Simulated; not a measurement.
Constitutional and geometric isomers with formula C2H6N2O. Gas-phase values, no solvent. One relaxed conformer stands for each flexible species; it need not be the lowest. Strings in code marks are SMILES.

Quantity: electronic energy of isomers of C2H6N2O relative to `NCNC=O`, in kJ/mol.

Case: `N/C=N/CO` (C–N–C–O torsion 116°, N–C–O–H torsion 46°). Geometry of `OC/N=C/N` (neutral, multiplicity 1, Å):

```xyz
11

N      2.1844    -0.0459    -0.0003
C      0.8688    -0.0633    -0.3553
N     -0.0575     0.3553     0.4087
C     -1.3972     0.3263    -0.1142
O     -2.2072    -0.5709     0.6258
H      2.8224    -0.6446    -0.4950
H      2.3879     0.1309     0.9716
H      0.6897    -0.4290    -1.3770
H     -1.8106     1.3444    -0.0643
H     -1.4482    -0.0228    -1.1568
H     -2.0324    -0.3802     1.5566
```

Q: Give the electronic energy of isomers of C2H6N2O relative to `NCNC=O` at the level frozen-core MP2/cc-pVTZ // r2SCAN-D4/def2-TZVP.

A: 53.1 kJ/mol.
